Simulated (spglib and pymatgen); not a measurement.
Sr3NdMn2O8 in Amm2

Space group Amm2 (No. 38); a = 5.5455 Å, b = 5.5340 Å, c = 12.3659 Å, α = β = γ = 90.00°

```csv
atom,site,symmetry,x,y,z
Sr,2a,mm2,0.0000,0.0000,0.3563
Sr,2a,mm2,0.0000,0.0000,0.6421
Sr,2b,mm2,0.5000,0.5000,0.6441
Nd,2b,mm2,0.5000,0.5000,0.3629
Mn,2b,mm2,0.5000,0.5000,0.0008
Mn,2a,mm2,0.0000,0.0000,0.0014
O,2a,mm2,0.0000,0.0000,0.1584
O,2b,mm2,0.5000,0.5000,0.1699
O,2b,mm2,0.5000,0.5000,0.8407
O,2a,mm2,0.0000,0.0000,0.8398
O,8f,1,0.2587,0.2533,0.4959
```

### Question
Expand the sites to the full conventional cell.

### Answer
28 atoms, in fractional coordinates:

```
atom       x       y       z
----  ------  ------  ------
Sr    0.0000  0.0000  0.3563
Sr    0.0000  0.5000  0.8563
Sr    0.0000  0.0000  0.6421
Sr    0.0000  0.5000  0.1421
Sr    0.5000  0.0000  0.1441
Sr    0.5000  0.5000  0.6441
Nd    0.5000  0.0000  0.8629
Nd    0.5000  0.5000  0.3629
Mn    0.5000  0.0000  0.5008
Mn    0.5000  0.5000  0.0008
Mn    0.0000  0.0000  0.0014
Mn    0.0000  0.5000  0.5014
O     0.0000  0.0000  0.1584
O     0.0000  0.5000  0.6584
O     0.5000  0.0000  0.6699
O     0.5000  0.5000  0.1699
O     0.5000  0.0000  0.3407
O     0.5000  0.5000  0.8407
O     0.0000  0.0000  0.8398
O     0.0000  0.5000  0.3398
O     0.2587  0.2467  0.9959
O     0.2587  0.2533  0.4959
O     0.2587  0.7467  0.4959
O     0.2587  0.7533  0.9959
O     0.7413  0.2467  0.9959
O     0.7413  0.2533  0.4959
O     0.7413  0.7467  0.4959
O     0.7413  0.7533  0.9959
```

Structure: Materials Project mp-1218352, relaxed with DFT. (spglib and pymatgen; tolerance 0.01 Å.)
